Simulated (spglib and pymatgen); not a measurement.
The cell below is in an arbitrary setting: basis, origin, orientation and order of atoms are not standard.

```
YbCrO4
1.0
    0.36409     1.33819     5.82859
   -4.89229     2.23302     2.64101
   -3.79033    -2.95940     5.41955
Cr O Yb
2 8 2
Direct
  0.38395   0.08267   0.92281
  0.63395   0.83267   0.42281
  0.65019   0.17851   0.24177
  0.79875   0.66787   0.60385
  0.21915   0.24747   0.74177
  0.72979   0.09891   0.74177
  0.36771   0.73683   0.10385
  0.28811   0.81643   0.60385
  0.21915   0.24747   0.10385
  0.79875   0.66787   0.24177
  0.13395   0.33267   0.42281
  0.88395   0.58267   0.92281
```

Q: Find the space group, the conventional cell and the occupied Wyckoff positions.

A: Tetragonal, point group 4/mmm, Pearson symbol tI24; the primitive cell holds 12 atoms. Sites, in one of the equivalent choices of origin:

Space group I4₁/amd, origin choice 1 (No. 141); a = b = 7.2454 Å, c = 6.2122 Å, α = β = γ = 90.00°

```tsv
atom	site	symmetry	x	y	z
Yb	4a	-4m2	0.0000	0.0000	0.0000
Cr	4b	-4m2	0.0000	0.0000	0.5000
O	16h	.m.	0.3190	0.0000	0.0852
```

Coordinates from mp-19023 of the Materials Project (computed, not measured). By spglib and pymatgen, symprec 0.01 Å.
